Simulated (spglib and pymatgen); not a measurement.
```cif
data_H6O12P3Pr
_chemical_formula_sum 'Pr1 H6 P3 O12'
_space_group_name_H-M_alt 'P-6'
_space_group_IT_number 174
_space_group_name_Hall 'P -6'
_cell_length_a 6.87429
_cell_length_b 6.87429
_cell_length_c 6.12515
_cell_angle_alpha 90.000
_cell_angle_beta 90.000
_cell_angle_gamma 120.000
loop_
_atom_site_label
_atom_site_type_symbol
_atom_site_symmetry_multiplicity
_atom_site_Wyckoff_symbol
_atom_site_fract_x
_atom_site_fract_y
_atom_site_fract_z
_atom_site_occupancy
Pr1 Pr 1 a 0.00000 0.00000 0.00000 1
H1 H 6 l 0.05699 0.48940 0.12590 1
P1 P 3 k 0.38853 0.27052 0.50000 1
O1 O 3 k 0.48477 0.09873 0.50000 1
O2 O 3 j 0.06132 0.40442 0.00000 1
O3 O 6 l 0.27103 0.24945 0.28814 1
```

**Question.** List the strongest reflections for Cu Kα radiation (λ = 1.54184 Å).

**Answer.** Simulated powder pattern, Cu Kα, λ = 1.54184 Å (kinematic, ideal powder, no thermal factors, no anomalous dispersion; the 30 strongest lines at most, above 1 %, up to 2θ = 90°):

```csv
2θ (°),d (Å),I/Imax (%),hkl
14.88,5.953,88,(1 0 -1 0)
20.81,4.269,100,(1 0 -1 1)
25.92,3.437,6.1,(1 1 -2 0)
29.16,3.063,17,(0002)
29.81,2.997,56,(1 1 -2 1)
30.02,2.977,16,(2 0 -2 0)
32.89,2.723,11,(1 0 -1 2)
33.47,2.677,38,(2 0 -2 1)
39.41,2.287,14,(1 1 -2 2)
40.07,2.250,23,(1 2 -3 0)+(2 1 -3 0)
42.34,2.135,21,(2 0 -2 2)
42.81,2.112,20,(2 1 -3 1)+(1 2 -3 1)
45.72,1.984,9.8,(3 0 -3 0)
47.05,1.931,15,(1 0 -1 3)
48.20,1.888,10,(3 0 -3 1)
50.32,1.813,30,(1 2 -3 2)+(2 1 -3 2)
52.10,1.755,6.5,(1 1 -2 3)
54.50,1.684,5.6,(2 0 -2 3)
55.54,1.655,5.1,(2 2 -4 1)
55.67,1.651,10,(1 3 -4 0)+(3 1 -4 0)
57.84,1.594,11,(3 1 -4 1)+(1 3 -4 1)
61.31,1.512,5.4,(2 1 -3 3)+(1 2 -3 3)
64.07,1.453,5.4,(1 3 -4 2)+(3 1 -4 2)
65.61,1.423,5.7,(3 0 -3 3)
70.66,1.333,9.7,(3 2 -5 1)+(2 3 -5 1)
73.81,1.284,6.2,(3 1 -4 3)+(1 3 -4 3)
75.03,1.266,7.0,(1 2 -3 4)+(2 1 -3 4)
76.35,1.247,6.5,(3 2 -5 2)+(2 3 -5 2)
80.27,1.196,6.3,(4 1 -5 2)+(1 4 -5 2)
85.55,1.135,5.8,(3 2 -5 3)+(2 3 -5 3)
```

Coordinates from mp-556063 of the Materials Project (computed, not measured). Worked out with spglib and pymatgen to 0.01 Å.
